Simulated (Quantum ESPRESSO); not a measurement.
# RbLuO₂: field gradients at the nuclei

```yaml
crystal:
  lattice:
    - [1.68849, 0.97485, 6.47431]
    - [-1.68849, 0.97485, 6.47431]
    - [0.00000, -1.94969, 6.47431]
  atoms:
    - { symbol: Rb, position: [0.00000, 0.00000, 0.00000] }
    - { symbol: Lu, position: [0.50000, 0.50000, 0.50000] }
    - { symbol: O, position: [0.77608, 0.77608, 0.77608] }
    - { symbol: O, position: [0.22392, 0.22392, 0.22392] }
```
The geometry is a computed Materials Project entry, not a measured one. It is RbLuO2 in R-3m; whether this form has been observed was not checked. Stability against distortions was not tested. Forces on the atoms reach 1.02 eV/Å at this level. The run has no spin polarisation.

Computed: field gradients by the PAW reconstruction of the field gradient on a scalar-relativistic PBE ground state (a modified build of Quantum ESPRESSO, JTH datasets), 22.5 Ha, k-mesh 8×8×8 through Γ.

```json
[
 {"site": "Rb (atom 1)", "site symmetry": "-3m", "Vzz (a.u.)": "-1.417", "η_Q": "0.00", "∣C_Q∣ (MHz)": "91.9 (⁸⁵Rb)"},
 {"site": "Lu (atom 2)", "site symmetry": "-3m", "Vzz (a.u.)": "1.986", "η_Q": "0.00", "∣C_Q∣ (MHz)": "1630 (¹⁷⁵Lu)"},
 {"site": "O (atoms 3, 4)", "site symmetry": "3m", "Vzz (a.u.)": "under 0.02", "η_Q": "–", "∣C_Q∣ (MHz)": "under 0.12 (¹⁷O)"}
]
```

Quadrupole moments taken as inputs (sizes, barn, from the tables of PySCF and pymatgen): ⁸⁵Rb 0.276, ¹⁷⁵Lu 3.49, ¹⁷O 0.0256.

Convention: |Vzz| is the largest principal value, η_Q = (Vxx − Vyy)/Vzz, |C_Q| = |eQVzz/h|. Cores are frozen. Rb, Lu had no test against all-electron runs. Spin–orbit coupling is left out, a limit on Lu. The structure is static (0 K, no zero-point motion).
